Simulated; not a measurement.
An input for the program (Te (P3_121)):

```yaml
crystal:
  lattice:
    - [4.4572, 0.0, 0.0]
    - [-2.2286, 3.8600484297, 0.0]
    - [0.0, 0.0, 5.929]
  atoms:
    - { symbol: Te, position: [0.2633, 0.0, 0.3333333333] }
    - { symbol: Te, position: [0.0, 0.2633, 0.6666666667] }
    - { symbol: Te, position: [0.7367, 0.7367, 0.0] }
kpoints:
  mp_grid: { grid: [6, 6, 4] }
hamiltonian:
  xc: pbe
  pseudopotentials: { kind: paw, paw: { folder: soft_1 } }
scf:
  occupations: { method: fixed }
gw:
  n_empty_bands: 165
  ecut_chi: 150
  qp_bands: [v1, c1]
  qp_kpoints: []
  bse:
    transition_bands: [v6, c5]
    qp_source: scissors
    spin: singlet
    broadening: 0.05
    e_max: 6
    de: 0.05
    n_excitons: 12
    scissors: 0.219
```

```sh
dft run input.yaml --threads 2 --pin off --max-ram 92160MiB --backend cuda --events-out ev --progress --plain --runs-dir out --devices 1 --max-vram 13GiB
```

Question: Estimate wall time and host memory on 1 × NVIDIA H100 80GB HBM3 (shared by 6 runs) with 2 threads of AMD EPYC 7R13 (Zen 3), shared host.

It took 47 s; on shared hardware allow 24 s to 94 s. Peak host memory was 2.0 GiB. The sizes that set the cost: 2017 plane waves a state, 24 irreducible k points, 189 bands summed, 449 plane waves in the screening, 4350 rows in the electron-hole matrix and 7 SCF cycles.

The kernel grows as the square of the matrix size, and full diagonalisation as its cube.

[Paths, hosts, dates, memory and timing lines, banners, echoed tables and standing remarks are left out of the program output.]

[Logs are printed without paths, hosts, clocks, repeated set-up lines and the standing remarks that a program may print on its own settings, such as how far it seeks lower states.]

[Runs of the session that timed out or met a known fault of the program may be left out.]

[Cells called generated may have been cut or substituted from an entry of the Crystallography Open Database or the Materials Project.]

[Hosts, paths, dates, database ids (printed as entryN), source tags and the programs' standing remarks are cut or masked in the printed files.]
